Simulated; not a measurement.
## How AgS (hypothetical, Fm-3m) expands on warming

Wanted: α(T), C_P(T) and B(T) of AgS (hypothetical) in the quasi-harmonic approximation. The crystal structure is hypothetical: it was made by swapping elements on a known structure type.

Main program and level: unnamed code; DFT PBEsol, scalar-relativistic, plane waves, PAW.

### 1. The structure

It takes space group Fm-3m (No. 225, cubic). The conventional cell has a = 4.819 Å, b = 4.819 Å, c = 4.819 Å, α = 90.00°, β = 90.00°, γ = 90.00°. Nearest to Ag lie 6 S at 2.41 Å. Nearest to S lie 6 Ag at 2.41 Å. Farther neighbours and most contacts between anions are not listed.

### 2. Probe on a coarse mesh

Before spending time, one coarse run tells the gap and the pressure of the starting cell.

input.yaml

```yaml
crystal:
  lattice:
    - [0.0, 2.40937, 2.40937]
    - [2.40937, 0.0, 2.40937]
    - [2.40937, 2.40937, 0.0]
  atoms:
    - { symbol: Ag, position: [0.0, 0.0, 0.0] }
    - { symbol: S, position: [0.5, 0.5, 0.5] }
kpoints:
  mp_grid: { grid: [6, 6, 6] }
hamiltonian:
  xc: pbesol
scf:
  occupations: { method: gaussian, width: 0.1 }
output:
  forces: true
  stress: true
  eigenvalues: true
```

Command:

```sh
dft run input.yaml --threads 4 --pin off --max-ram 8192MiB --backend cpu --events-out ev --progress --plain --runs-dir out
```

Numbers of over 12 decimals in the logs are rounded to 6 here.

Log:

```text
Engine: dft, aarch64-unknown-linux-gnu
Pseudopotentials: kind: paw
Pseudopotential: Ag, paw, valence charge 19, recommended cutoff 420 eV (normal), Ag.paw
Pseudopotential: S, paw, valence charge 6, recommended cutoff 420 eV (normal), S.paw
Functional definition: PBEsol
  exchange = pbesol_x
  correlation = pbesol_c
Crystal: 2 atoms, lattice volume = 27.973 Å³
Basis set: ecut = 420 eV, 537 PW (Γ), exchange–correlation on 48×48×48 points (8 copies of the dense FFT grid, shifted against one another)
Bands: 17, of which v1, the nominal top of the filled ones, is band 13 counted from 1 (12 counted from 0)
Symmetry: 48 space group operations
Space group: Fm-3m (ITA 225), of the structure as read, at distance tolerance 3.0e-5 Å
k-points: 16 of 216
Non-local potential: Ag, projectors of the file, l = 0: 3, l = 1: 2, l = 2: 2, l = 3: 1
Non-local potential: S, projectors of the file, l = 0: 2, l = 1: 2, l = 2: 2
PAW form: soft (Blöchl's): semilocal exchange-correlation on the pseudo side does not see the compensation charge
PAW frozen core: Ag, regenerated for the run's functional, and the local potential with it (the file was generated under x = pbe(κ = 0.804, μ = 0.219515), c = pbe(β = 0.066725))
PAW frozen core: S, regenerated for the run's functional, and the local potential with it (the file was generated under x = pbe(κ = 0.804, μ = 0.219515), c = pbe(β = 0.066725))
PAW one-centre angular grid: Ag, 590 points (default); XC on 64 Gauss nodes
PAW one-centre angular grid: S, 110 points (default); XC on 64 Gauss nodes
Initial density: superposition of atomic densities (neutral atoms: chi_scale 0, normalization atom), corrected by the library's trained network
Initial wavefunctions: pseudopotential atomic-orbital guess
Functional: x = pbesol(κ = 0.804, μ = 0.123457), c = pbesol(β = 0.046)
SCF iter   1: F=—  HF=-8406.411173 eV  |F-HF|=—  |Δ(HF+E_count)|=         —  Δρ=9.07e-3  dr2=1.74e-2  ethr=1.77e-3  ⟨swp⟩=5.1  Hψ=1326  notcnv=0
preconditioner: auto → Kerker (q_TF=auto, 2.678 Å⁻¹)  [metal: Δε(μ)=0.076 eV  Ē_g=12.899 eV  σ=0.100 eV  W_gap=0.41  n_scr=14 (ndim 8)  ℏωp=28.9 eV  f_vac=0.000  D(μ)=2.31/eV (n_scr^D=26)]
SCF iter   2: F=—  HF=-8406.406833 eV  |F-HF|=—  |Δ(HF+E_count)|=   4.34e-3  Δρ=3.64e-3  dr2=2.91e-3  ethr=6.94e-5  ⟨swp⟩=2.7  Hψ=572  notcnv=0
SCF iter   3: F=—  HF=-8406.406118 eV  |F-HF|=—  |Δ(HF+E_count)|=   7.15e-4  Δρ=1.19e-3  dr2=3.26e-4  ethr=1.16e-5  ⟨swp⟩=2.4  Hψ=396  notcnv=0
SCF iter   4: F=—  HF=-8406.406027 eV  |F-HF|=—  |Δ(HF+E_count)|=   9.11e-5  Δρ=1.58e-4  dr2=5.29e-6  ethr=1.30e-6  ⟨swp⟩=2.1  Hψ=384  notcnv=0
SCF iter   5: F=—  HF=-8406.406019 eV  |F-HF|=—  |Δ(HF+E_count)|=   8.10e-6  Δρ=3.52e-5  dr2=2.32e-7  ethr=2.12e-8  ⟨swp⟩=2.2  Hψ=381  notcnv=0
SCF iter   6: F=-8406.406019 eV  HF=-8406.406019 eV  |F-HF|=7.49e-10  |Δ(HF+E_count)|=   1.00e-7  Δρ=6.25e-6  dr2=1.02e-8  ethr=4.00e-10  ⟨swp⟩=5.6  Hψ=1167  notcnv=0
SCF 1 converged in 6 iterations: F = -8406.406019 eV  dr2 = 1.02e-8
  greatest PAW one-centre occupation: 1.001 electrons in one spin orbital (limit 2), on the Ag atom at site 0 (counted from 0), in its partial waves of l = 0
SCF converged after 6 iterations
Free energy (F): -8406.406019 eV
Harris-Foulkes:  -8406.406019 eV  (|F-HF|=7.49e-10)
Internal energy: -8406.394493 eV  (E = F + TS)
E sigma→0 (E₀):  -8406.400256 eV
Entropy (-TS):   -0.011526 eV (-5.763 meV/atom)
Fermi energy:    16.669722 eV
--- Per-component energies (eV) ---
  E_band       = -206.127916
  E_kinetic    = 642.465436
  E_local      = -2517.928787  (includes V_loc(G=0)·N_el)
  E_nonlocal   = 111.692040
  E_hartree    = 1149.803869
  E_xc         = -283.703108
  E_vxc        = -326.967020  (∫ρ·V_xc dr)
  E_paw        = -4418.278420  (= ΣΔE_a)
  E_vpaw       = -415.001858  (= ΣTr[D̂ρ^β])
  E_aug_tail   = 0.000289  (compensation charges beyond the density's cutoff)
  E_ewald      = -3090.830501
  E_core_change = 0.384688  (= ΣΔE_core)
  E_smearing   = -0.011526  (= −TS)
  E_closure    = 0.000000  (closes the sum)
  Σ components = -8406.406019   (vs F -8406.406019, Δ=0.00e0)
--- Forces (eV/Å), atoms counted from 1 ---
  atom   1  Ag    -0.00000000     0.00000000     0.00000000
  atom   2  S      0.00000000    -0.00000000    -0.00000000
  max |Σ_I F_I| component: 1.05e-30 eV/Å
--- Stress (GPa, compression-positive) ---
       38.673013       0.000000       0.000000
        0.000000      38.673013       0.000000
        0.000000       0.000000      38.673013
  P = ⅓ Tr σ = 38.6730 GPa (386.730 kbar)
--- Band table (eV; the first three rows and the last of 16) ---
  k-point 0: bands = [... 9 lower, 11.0367, 15.0410, 15.0410, 15.0410, 20.7737, 27.0680, 27.0680, 27.0680]
  k-point 1: bands = [... 9 lower, 11.2493, 13.8904, 15.9324, 15.9324, 22.1220, 25.0458, 26.4943, 26.4943]
  k-point 2: bands = [... 9 lower, 11.7164, 13.1299, 17.5191, 17.5191, 21.0546, 24.2057, 24.2057, 26.9703]
  k-point 15: bands = [... 9 lower, 12.6974, 13.1050, 13.1230, 13.9913, 21.1006, 24.1527, 26.4253, 27.4043]
```

The job ended after 0.53 s (4 threads of Arm Neoverse N1, shared host; peak memory 0.31 GiB).

In the SCF lines HF is the Harris–Foulkes energy and dr2 the Hartree energy of the density residual, in eV; the loop may stop once dr2 is under the threshold and the program's other checks hold. Hψ counts applications of the Hamiltonian.

This run has no spin polarisation although its electron count is odd.

Numbers from this step:

| Quantity | Value |
| --- | --- |
| pressure | 38.67 GPa |
| volume per atom | 13.99 Å³ |
| gap on the k-mesh | 0 eV |

The start is under 39 GPa at this level and looks like a metal on this mesh.

### 3. A loose first relaxation

The start is far from rest, so a relaxation with loose thresholds first brings it near the minimum.

Edit input.yaml of step 2 so:

```diff
@@ -9,3 +9,3 @@
 kpoints:
-  mp_grid: { grid: [6, 6, 6] }
+  mp_grid: { grid: [8, 8, 8] }
 hamiltonian:
@@ -18 +18,6 @@
   eigenvalues: true
+relax:
+  adjacent_minimum: "off"
+  f_tol: 0.05
+  max_steps: 80
+  cell: { stress_tol: 0.5 }
```

Log:

```text
[...]
Crystal: 2 atoms, lattice volume = 27.973 Å³
Basis set: ecut = 420 eV, 537 PW (Γ), exchange–correlation on 48×48×48 points (8 copies of the dense FFT grid, shifted against one another)
Bands: 17, of which v1, the nominal top of the filled ones, is band 13 counted from 1 (12 counted from 0)
Symmetry: 48 space group operations
[...]
k-points: 29 of 512
[...]
SCF iter   1: F=—  HF=-8406.472676 eV  |F-HF|=—  |Δ(HF+E_count)|=         —  Δρ=1.07e-2  dr2=2.41e-2  ethr=1.77e-3  ⟨swp⟩=5.1  Hψ=2421  notcnv=0
[...]
SCF iter   6: F=-8406.466170 eV  HF=-8406.466170 eV  |F-HF|=1.82e-12  |Δ(HF+E_count)|=  2.73e-11  Δρ=4.36e-7  dr2=1.62e-11  ethr=6.34e-12  ⟨swp⟩=1.9  Hψ=1483  notcnv=0
SCF 1 converged in 6 iterations: F = -8406.466170 eV  dr2 = 1.62e-11
[...]
relax step   1: F+E_penalty+E_count = -8406.46617001 eV  Δ(F+E_penalty+E_count) = +0.000e0 eV  max|allowed force component| = 2.991e-30 eV/Å  Δτ_max = 0.0000 Å  P = +38.141 GPa  Ω = 27.973 Å³  (6 SCF iters, dr2 threshold 1.00e-7 eV, accepted)
Crystal: 2 atoms, lattice volume = 32.267 Å³
Basis set: ecut = 420 eV, 609 PW (Γ), exchange–correlation on 48×48×48 points (8 copies of the dense FFT grid, shifted against one another)
[...]
iter 1 solved again at ethr=6.18e-4 eV; its pass at ethr=3.10e-3 eV (dr2=1.55e-1 eV) is discarded
[...]
SCF iter   6: F=-8407.047919 eV  HF=-8407.047919 eV  |F-HF|=4.47e-8  |Δ(HF+E_count)|=   1.38e-6  Δρ=1.78e-5  dr2=1.09e-7  ethr=8.00e-10  ⟨swp⟩=5.8  Hψ=2191  notcnv=0
SCF 2 converged in 6 iterations: F = -8407.047919 eV  dr2 = 1.09e-7
relax step   2: F+E_penalty+E_count = -8407.04791924 eV  Δ(F+E_penalty+E_count) = -5.817e-1 eV  max|allowed force component| = 1.683e-29 eV/Å  Δτ_max = 0.0000 Å  P = +8.987 GPa  Ω = 32.267 Å³  energy of the carried Pulay correction = -9.962e-4 eV  (6 SCF iters, dr2 threshold 2.00e-7 eV, accepted)
Crystal: 2 atoms, lattice volume = 33.867 Å³
Basis set: ecut = 420 eV, 645 PW (Γ), exchange–correlation on 48×48×48 points (8 copies of the dense FFT grid, shifted against one another)
[...]
SCF iter   6: F=-8407.103946 eV  HF=-8407.103946 eV  |F-HF|=4.34e-9  |Δ(HF+E_count)|=   1.28e-7  Δρ=5.19e-6  dr2=1.04e-8  ethr=8.00e-10  ⟨swp⟩=4.8  Hψ=1868  notcnv=0
SCF 3 converged in 6 iterations: F = -8407.103946 eV  dr2 = 1.04e-8
relax step   3: F+E_penalty+E_count = -8407.10394579 eV  Δ(F+E_penalty+E_count) = -5.603e-2 eV  max|allowed force component| = 1.381e-29 eV/Å  Δτ_max = 0.0000 Å  P = +2.587 GPa  Ω = 33.867 Å³  energy of the carried Pulay correction = -1.332e-3 eV  (6 SCF iters, dr2 threshold 2.00e-7 eV, accepted)
[...]
relax step   4: F+E_penalty+E_count = -8407.10998058 eV  Δ(F+E_penalty+E_count) = -6.035e-3 eV  max|allowed force component| = 5.522e-30 eV/Å  Δτ_max = 0.0000 Å  P = -0.181 GPa  Ω = 34.716 Å³  energy of the carried Pulay correction = -1.504e-3 eV  (5 SCF iters, dr2 threshold 2.00e-7 eV, accepted)
Basis set: ecut = 420 eV, 645 PW (Γ), exchange–correlation on 50×50×50 points (8 copies of the dense FFT grid, shifted against one another)
[...]
SCF iter   5: F=-8407.112292 eV  HF=-8407.112292 eV  |F-HF|=2.42e-10  |Δ(HF+E_count)|=   4.76e-9  Δρ=1.11e-6  dr2=4.70e-10  ethr=8.00e-12  ⟨swp⟩=4.0  Hψ=1595  notcnv=0
SCF 5 converged in 5 iterations: F = -8407.112292 eV  dr2 = 4.70e-10
relax step   5: F+E_penalty+E_count = -8407.11229187 eV  Δ(F+E_penalty+E_count) = -2.311e-3 eV  max|allowed force component| = 2.958e-30 eV/Å  Δτ_max = 0.0000 Å  P = -0.040 GPa  Ω = 34.716 Å³  stress off target by 4.04e-2 GPa  SCF on the basis re-selected at this cell (its energy is not comparable with the rows above)  (5 SCF iters)
basis re-selected at this cell: Δ(F+E_penalty+E_count) = -2.311e-3 eV, ΔP = +0.140 GPa vs the last step (what re-selecting the basis moved, of the pressure what is left beyond the Pulay correction that the steps carried, after the strain that the cell walked since its last selection, with what the two solves' SCF thresholds leave and, on support functions, any second-order correction that the steps lacked; it is no measure of the basis error at this ecutwfc). The dense FFT grid was sized anew with the basis: this SCF ran on 25×25×25 points, the steps before it on 24×24×24, so part of this shift can come from that change (see relax.cell in the input reference). [rest of the remark cut]
SCF converged after 5 iterations
Free energy (F): -8407.112292 eV
[...]
Internal energy: -8407.107164 eV  (E = F + TS)
E sigma→0 (E₀):  -8407.109728 eV
Entropy (-TS):   -0.005128 eV (-2.564 meV/atom)
Fermi energy:    12.076722 eV
[...]
--- Stress (GPa, compression-positive) ---
       -0.040360      -0.000000      -0.000000
       -0.000000      -0.040360      -0.000000
       -0.000000      -0.000000      -0.040360
  P = ⅓ Tr σ = -0.0404 GPa (-0.404 kbar)
--- Band table (eV; the first three rows and the last of 29) ---
  k-point 0: bands = [... 9 lower, 7.6214, 10.8247, 10.8247, 10.8247, 14.5905, 22.1159, 22.1159, 22.1159]
  k-point 1: bands = [... 9 lower, 7.6958, 10.0429, 11.2056, 11.2056, 15.5521, 20.7643, 21.8987, 21.8987]
  k-point 2: bands = [... 9 lower, 7.8934, 9.2039, 12.0143, 12.0143, 16.6170, 19.9173, 20.5562, 20.5562]
  k-point 28: bands = [... 9 lower, 8.7831, 9.0737, 9.0737, 10.0040, 17.1344, 20.0644, 20.2039, 20.2039]
--- Relaxed structure (4 steps of the walk, 4 accepted, 1 SCFs on fresh bases) ---
  F+E_penalty+E_count = -8407.11229187 eV   max|allowed force component| = 2.958e-30 eV/Å   (the final SCF, on the basis selected at the relaxed cell)
  cell:  # Å, volume = 34.7157 Å³
    - [0, 2.589198, 2.589198]
    - [2.589198, 0, 2.589198]
    - [2.589198, 2.589198, 0]
  atoms:
    - { symbol: Ag, position: [0, 0, 0] }
    - { symbol: S, position: [0.5, 0.5, 0.5] }
```

Run time: 2.6 s. Hardware: 4 threads; peak memory 0.34 GiB.

Step by step:

```
step  energy less that of the first step (eV)  largest force component (eV/Å)  pressure (GPa)  volume (Å³)
   1                                   0.0000                          0.0000           38.14        27.97
   2                                  -0.5817                          0.0000            8.99        32.27
   3                                  -0.6378                          0.0000            2.59        33.87
   4                                  -0.6438                          0.0000           -0.18        34.72
  5*                                  -0.6461                          0.0000           -0.04        34.72
```

Relaxation steps marked * repeat the geometry before them on a plane-wave basis chosen anew for their cell, so energy and pressure can jump there.

Forces are held to the 48 operations that the run works with; a distortion that breaks them can't arise in this run.

```
conventional cell, symmetrised  before  after   change
                         a (Å)   4.819  5.178   +7.5 %
                         b (Å)   4.819  5.178   +7.5 %
                         c (Å)   4.819  5.178   +7.5 %
              volume (Å³/atom)   13.99  17.36  +24.1 %
```

Final coordinates:

```xyz
2
Lattice="0.0000 2.5892 2.5892 2.5892 0.0000 2.5892 2.5892 2.5892 0.0000" Properties=species:S:1:pos:R:3 pbc="T T T"
Ag    0.0000    0.0000    0.0000
S     2.5892    2.5892    2.5892
```

This step gave:

```
pressure        : -0.04036 GPa
volume per atom : 17.36 Å³
```

The relaxation ends with a pressure of -0.04 GPa.

### 4. Relaxation

The vibrations must be taken about the equilibrium of this functional, not about the starting cell, so the structure is relaxed.

input.yaml, the sections that differ from step 3:

```yaml
crystal:
  lattice:
    - [0.0, 2.5891976805, 2.5891976805]
    - [2.5891976805, 0.0, 2.5891976805]
    - [2.5891976805, 2.5891976805, 0.0]
  atoms:
    - { symbol: Ag, position: [0.0, 0.0, 0.0] }
    - { symbol: S, position: [0.5, 0.5, 0.5] }
kpoints:
  mp_grid: { grid: [14, 14, 14] }
relax:
  adjacent_minimum: "off"
  f_tol: 0.005
  max_steps: 80
  cell: { stress_tol: 0.05 }
# hamiltonian, scf, output: as in step 3
```

Log:

```text
[...]
Crystal: 2 atoms, lattice volume = 34.716 Å³
Basis set: ecut = 420 eV, 645 PW (Γ), exchange–correlation on 50×50×50 points (8 copies of the dense FFT grid, shifted against one another)
Bands: 17, of which v1, the nominal top of the filled ones, is band 13 counted from 1 (12 counted from 0)
Symmetry: 48 space group operations
[...]
k-points: 104 of 2744
[...]
k-point 103: bands = [... 9 lower, 8.7955, 8.9625, 9.1679, 9.9957, 16.8044, 19.8318, 20.4390, 20.6378]
--- Relaxed structure (1 steps of the walk, 1 accepted, 1 SCFs on fresh bases) ---
[...]
cell:  # Å, volume = 34.7157 Å³
    - [0.0, 2.5891976805, 2.5891976805]
    - [2.5891976805, 0.0, 2.5891976805]
    - [2.5891976805, 2.5891976805, 0.0]
  atoms:
    - { symbol: Ag, position: [0.0, 0.0, 0.0] }
    - { symbol: S, position: [0.5, 0.5, 0.5] }
[key lines of the parts left out:]
SCF converged after 5 iterations
Free energy (F): -8407.120996 eV
Fermi energy:    11.996348 eV
P = ⅓ Tr σ = 0.0214 GPa (0.214 kbar)
```

The job ended after 3 s (4 threads; peak memory 0.41 GiB).

Little changed from the start: no atom moved by 0.005 Å and no cell edge by 0.1 %.

Numbers from this step:

* pressure: 0.02138 GPa

### 5. Tight relaxation

The relaxation is repeated with tighter thresholds on force and stress, since phonons are sensitive to what is left; a change of mesh or smearing in the input moves the cell too.

input.yaml, the sections that differ from step 4:

```yaml
kpoints:
  mp_grid: { grid: [16, 16, 16] }
scf:
  occupations: { method: methfessel_paxton, width: 0.2 }
relax:
  adjacent_minimum: "off"
  f_tol: 0.001
  max_steps: 60
  cell: { stress_tol: 0.01 }
# crystal, hamiltonian, output: as in step 4
```

Log:

```text
[...]
Crystal: 2 atoms, lattice volume = 34.716 Å³
Basis set: ecut = 420 eV, 645 PW (Γ), exchange–correlation on 50×50×50 points (8 copies of the dense FFT grid, shifted against one another)
Bands: 17, of which v1, the nominal top of the filled ones, is band 13 counted from 1 (12 counted from 0)
Symmetry: 48 space group operations
[...]
k-points: 145 of 4096
[...]
k-point 144: bands = [... 9 lower, 8.7923, 9.0720, 9.0720, 10.0027, 17.1237, 20.0554, 20.1916, 20.1916]
--- Relaxed structure (2 steps of the walk, 2 accepted, 1 SCFs on fresh bases) ---
[...]
cell:  # Å, volume = 34.7269 Å³
    - [0, 2.589478, 2.589478]
    - [2.589478, 0, 2.589478]
    - [2.589478, 2.589478, 0]
  atoms:
    - { symbol: Ag, position: [0, 0, 0] }
    - { symbol: S, position: [0.5, 0.5, 0.5] }
[key lines of the parts left out:]
SCF converged after 5 iterations
Free energy (F): -8407.121978 eV
Fermi energy:    11.947884 eV
P = ⅓ Tr σ = -0.0020 GPa (-0.020 kbar)
```

Elapsed: 5.3 s, on 4 threads; peak memory 0.43 GiB; 19 s of CPU time.

Little changed from the start: no atom moved by 0.005 Å and no cell edge by 0.1 %.

This step gave:

| Property | Result |
| --- | --- |
| pressure | -0.001971 GPa |

The residual pressure is -0.0020 GPa, small enough for phonons.

(Part 1 of 3 ends here.)

[Logs are printed without paths, hosts, clocks, repeated set-up lines and the standing remarks that a program may print on its own settings, such as how far it seeks lower states.]

[Hosts, paths, dates, database ids (printed as entryN), source tags and the programs' standing remarks are cut or masked in the printed files.]

[A step with changed settings may run another functional than the one named; its input shows which.]

[Pressures of single members of a volume series are the stress at the run's cutoff; with an incomplete basis they can lie off −dE/dV of the same runs, and they are not shown converged.]
